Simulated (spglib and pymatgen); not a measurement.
```yaml
crystal:
  lattice:
    - [6.86535, 0.00000, 0.00000]
    - [0.00000, 15.32306, 0.00000]
    - [-2.33411, 0.00000, 5.32192]
  atoms:
    - { symbol: Na, position: [0.45098, 0.83252, 0.98088] }
    - { symbol: Na, position: [0.54902, 0.16748, 0.01912] }
    - { symbol: Na, position: [0.54902, 0.33252, 0.51912] }
    - { symbol: Na, position: [0.45098, 0.66748, 0.48088] }
    - { symbol: Na, position: [0.21974, 0.46906, 0.83924] }
    - { symbol: Na, position: [0.78026, 0.53094, 0.16076] }
    - { symbol: Na, position: [0.78026, 0.96906, 0.66076] }
    - { symbol: Na, position: [0.21974, 0.03094, 0.33924] }
    - { symbol: Ge, position: [0.95017, 0.32924, 0.14919] }
    - { symbol: Ge, position: [0.04983, 0.67076, 0.85081] }
    - { symbol: Ge, position: [0.04983, 0.82924, 0.35081] }
    - { symbol: Ge, position: [0.95017, 0.17076, 0.64919] }
    - { symbol: S, position: [0.61412, 0.14344, 0.55046] }
    - { symbol: S, position: [0.38588, 0.85656, 0.44954] }
    - { symbol: S, position: [0.38588, 0.64344, 0.94954] }
    - { symbol: S, position: [0.61412, 0.35656, 0.05046] }
    - { symbol: S, position: [0.17425, 0.06681, 0.83071] }
    - { symbol: S, position: [0.82575, 0.93319, 0.16929] }
    - { symbol: S, position: [0.82575, 0.56681, 0.66929] }
    - { symbol: S, position: [0.17425, 0.43319, 0.33071] }
    - { symbol: S, position: [0.01929, 0.30768, 0.80212] }
    - { symbol: S, position: [0.98071, 0.69232, 0.19788] }
    - { symbol: S, position: [0.98071, 0.80768, 0.69788] }
    - { symbol: S, position: [0.01929, 0.19232, 0.30212] }
```

Q: Convert this structure to an XYZ file.

A: 
```xyz
24
Lattice="6.8654 0.0000 0.0000 0.0000 15.3231 0.0000 -2.3341 0.0000 5.3219" Properties=species:S:1:pos:R:3 pbc="T T T"
Na     0.8067    12.7568     5.2202
Na     3.7246     2.5663     0.1018
Na     2.5575     5.0952     2.7627
Na     1.9737    10.2278     2.5592
Na    -0.4503     7.1874     4.4664
Na     4.9815     8.1356     0.8556
Na     3.8145    14.8490     3.5165
Na     0.7168     0.4741     1.8054
Ge     6.1750     5.0450     0.7940
Ge    -1.6438    10.2781     4.5279
Ge    -0.4767    12.7065     1.8670
Ge     5.0080     2.6166     3.4549
S      2.9313     2.1979     2.9295
S      1.5999    13.1251     2.3924
S      0.4329     9.8595     5.0534
S      4.0984     5.4636     0.2685
S     -0.7427     1.0237     4.4210
S      5.2739    14.2993     0.9009
S      4.1069     8.6853     3.5619
S      0.4244     6.6378     1.7600
S     -1.7398     4.7146     4.2688
S      6.2710    10.6085     1.0531
S      5.1040    12.3761     3.7141
S     -0.5727     2.9469     1.6079
```

Coordinates from mp-4068 of the Materials Project (computed, not measured). (spglib and pymatgen; tolerance 0.01 Å.)
